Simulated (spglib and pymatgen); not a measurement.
```cif
data_Hf8Sc12Si16
_chemical_formula_sum 'Hf8 Sc12 Si16'
_space_group_name_H-M_alt 'P41212'
_space_group_IT_number 92
_space_group_name_Hall 'P 4abw 2nw'
_cell_length_a 7.17058
_cell_length_b 7.17058
_cell_length_c 12.99520
_cell_angle_alpha 90.000
_cell_angle_beta 90.000
_cell_angle_gamma 90.000
loop_
_atom_site_label
_atom_site_type_symbol
_atom_site_symmetry_multiplicity
_atom_site_Wyckoff_symbol
_atom_site_fract_x
_atom_site_fract_y
_atom_site_fract_z
_atom_site_occupancy
Hf1 Hf 8 b 0.00126 0.14249 0.12566 1
Sc1 Sc 4 a 0.32319 0.32319 0.00000 1
Sc2 Sc 8 b 0.34612 0.00375 0.46518 1
Si1 Si 8 b 0.14411 0.20882 0.32373 1
Si2 Si 8 b 0.19951 0.44811 0.18642 1
```

Task: Describe the stacking of atomic layers parallel to (110) and the surface mesh of an ideal cut.

Result: Surface mesh 10.141 Å × 12.995 Å, angle 90.0°, area 131.78 Å². The stacking repeats (up to a lateral shift) every 5.070 Å. Layers (atoms within 0.1 Å grouped), per mesh:

```tsv
layer	height (Å)	atoms	gap to next (Å)
1	0.02	Sc5 Si4	0.51
2	0.53	Si2	0.54
3	1.07	Hf4	0.39
4	1.46	Si2	0.33
5	1.79	Sc2	0.33
6	2.12	Si2	0.39
7	2.52	Hf4	0.54
8	3.05	Si2	0.51
9	3.57	Sc5 Si4	1.52
```

The structure is the DFT-relaxed one (GGA, GGA+U or r2SCAN) of Materials Project entry mp-1200760. By spglib and pymatgen, symprec 0.01 Å.
